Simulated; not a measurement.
## Worked sum: formation energy of Hf2O3 (P-4m2) from the elements

Subject: the formation energy of Hf2O3 (P-4m2) from the elements. Reaction: 2 Hf (hcp) + 3/2 O2 (gas) → Hf2O3 (P-4m2). A negative value means that the right-hand side lies lower. The value is per atom of the solid.

Hf2O3 (P-4m2), 5 atoms in the cell; this is a cell whose start was taken from, or built on, an entry of a structure database, and that this text hasn't matched to a measured one; metallic (partly filled levels) with PBE. Conventional cell: a = 3.5697 Å, b = 3.5697 Å, c = 5.0506 Å, α = 90.00°, β = 90.00°, γ = 90.00°.

Setting: static, neutral cells (PAW) whose structures rest at the PBE level. The program runs with its PAW set soft_1. Other levels take these structures. The lattices are those relaxed with PBE, so at other levels the solids can be strained. A dispersion term (D3(BJ), or D4 for r2SCAN) was computed beside these levels and is taken off wherever the name lacks it. Space groups of crystals are read within 0.01 Å. Spin-orbit coupling is left out.

Total energies of the cells in eV, at zero smearing width. They compare only within one column; the weights balance every element.

```csv
cell,atoms,weight,r2SCAN
Hf2O3 (P-4m2),5,+1,-33181.26535
Hf (hcp),2,−1,-31467.58082
O2 (gas),2,−3/2,-1131.97288
```

r2SCAN: (-33181.26535) − (-31467.58082) − 3/2 × (-1131.97288) = -15.725 eV; dividing by 5 atoms gives -3.15 eV/atom.

What follows from the r2SCAN value: A formula unit of Hf2O3 has 5 atoms, so it forms with -3.1450 × 5 = -15.725 eV, or -1517.2 kJ/mol at 96.485 kJ/mol per eV.
